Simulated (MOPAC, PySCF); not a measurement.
Stepwise substitution at one centre (Al SiH3-H). Isolated molecules, 0 K electronic values unless said otherwise. Strings in code marks are SMILES.

Quantity: vertical ionisation energy (energy after one electron is removed minus that of the parent at the parent's geometry), in eV.

Level 1: B3LYP/6-31G* // PBE-D3(BJ)/def2-TZVP (PySCF)
Level 2: minus the HOMO energy of B3LYP/6-31G* // PBE-D3(BJ)/def2-TZVP (PySCF)
Level 3: minus the HOMO energy of PM3 // PBE-D3(BJ)/def2-TZVP (MOPAC)
Level 4: minus the HOMO energy of PM7 // PBE-D3(BJ)/def2-TZVP (MOPAC)

| species | level 2 | level 3 | level 4 |
|---|---|---|---|
| `[AlH3]` | 8.35 | 11.43 | 12.10 |
| `[AlH2][SiH3]` | 7.36 | 9.54 | 10.56 |
| `[SiH3][AlH][SiH3]` | 7.02 | 9.34 | 12.46 |

Q: What does level 1 give for each, and how far do the other levels lie from it on average?

A: 
- `[AlH3]`: 11.20
- `[AlH2][SiH3]`: 9.71
- `[SiH3][AlH][SiH3]`: 9.06
Mean absolute difference from level 1, which has limits of its own, over these rows (drawn at random from the members that have all these levels): level 2 2.41 eV, level 3 0.224 eV, level 4 1.72 eV.
